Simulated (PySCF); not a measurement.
Gas-phase reaction: (CH3)3Si + SiH2 = 2 H2CSiH2 + CH3

Energies from PySCF, thermal terms from the rigid-rotor harmonic-oscillator model, ideal gas at 1 bar. † marks an energy on the PBE0/def2-TZVP geometry and frequencies; other levels use their own. MP2 freezes the core. Open shells (unrestricted): (CH3)3Si (multiplicity 2), CH3 (multiplicity 2); the rest are closed-shell singlets. (CH3)3Si, H2CSiH2: computed as isolated molecules; such fragments, hydroxides, amides, oligomers or adducts are transient or little studied in the gas. MP2 isn't extrapolated to the basis-set limit.

```csv
level,"ΔH°(298 K), kJ"
HF/def2-TZVP†,229
MP2/def2-SVP†,245
PBE/def2-SVP,(withheld)
PBE/def2-TZVP†,234
PBE0/def2-SVP†,(withheld)
PBE0/def2-TZVP,(withheld)
```

Task: Complete the blanks.

Result: 
- PBE/def2-SVP, ΔH°(298 K), kJ: 245
- PBE0/def2-SVP†, ΔH°(298 K), kJ: 264
- PBE0/def2-TZVP, ΔH°(298 K), kJ: 252
